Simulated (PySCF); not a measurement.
Gas-phase reaction: 3 BF(OH)2 ⇌ B2O + 4 H + 4 O + BF3.H2O

Energies from PySCF (xtb for GFN2), thermal terms from the rigid-rotor harmonic-oscillator model, ideal gas at 1 bar. S°(298 K) at PBE0/def2-TZVP differs from the NASA 1993 table for B2O (+19 J/mol/K); whether the harmonic model or the table's entry is off was not settled. † marks an energy on the PBE0/def2-TZVP geometry and frequencies; other levels use their own. MP2 freezes the core. Open shells (unrestricted): H (multiplicity 2), O (multiplicity 3, electronic degeneracy 9); the rest are closed-shell singlets. GFN2 has no spin-polarisation term. Spin-orbit splitting is ignored; it lowers the true energy and changes the entropy of O. Adducts (BF3.H2O) have no counterpoise correction, and HF, PBE, BLYP, B3LYP and PBE0 lack dispersion. BF(OH)2, BF3.H2O: computed as isolated molecules; such fragments, hydroxides, amides, oligomers or adducts are transient or little studied in the gas. MP2 isn't extrapolated to the basis-set limit; its ΔH°(298 K) is 3699.1 kJ in def2-SVP and 3829.9 kJ in def2-TZVPP. The harmonic model lacks anharmonicity and excited electronic states, which grow with temperature; levels with a mode under 35 cm⁻¹ are left out. Strong static correlation: B2O. Internal rotation in BF(OH)2, BF3.H2O is treated as a harmonic vibration of one conformer, which makes the entropy rough. Soft modes under 120 cm⁻¹ make the harmonic entropy rough for B2O.

```csv
level,"ΔE electronic, kJ","ΔH°(298 K), kJ","ΔS°(298 K), J/K","ΔG°(1600 K), kJ"
BLYP/def2-TZVP†,3894,3759,846,2312
GFN2-xTB,5368,5249,821,3852
HF/def2-TZVP†,2813,2678,846,1232
MP2/def2-TZVPP†,3965,3830,846,2383
PBE/def2-SVP,4018,3888,820,2487
PBE/def2-TZVP†,3987,3852,846,2405
PBE0/def2-TZVP,3879,3744,846,2297
```
ΔH° is lowest at HF/def2-TZVP† and highest at GFN2-xTB. No reference value is set beside these.
